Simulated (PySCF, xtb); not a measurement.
Al(AsH2)(F)(OMe) (CH₅AlAsFO), SMILES C[O][Al]([F])[AsH2]. One conformer was computed; it need not be the lowest.

Harmonic wavenumbers (cm⁻¹) from GFN2-xTB (xtb) at its own minimum, in rising order: 58, 67, 81, 122, 130, 185, 242, 331, 528, 548, 643, 771, 993, 1139, 1143, 1204, 1416, 1479, 1482, 1836, 1864, 2952, 2955, 2967.

Problem. What does PBE-D3(BJ)/def2-SVP (PySCF 2.14.0) give at its own minimum? (An estimate is asked for; the answer gives what the named calculation found.)

Solution. 62, 69, 80, 92, 125, 204, 212, 352, 508, 561, 692, 852, 953, 1139, 1144, 1202, 1422, 1424, 1431, 2120, 2138, 2919, 2998, 3002. Paired by order, the mean absolute difference is 46 cm⁻¹ and the zero-point energies are 35.9 and 36.7 kcal/mol.
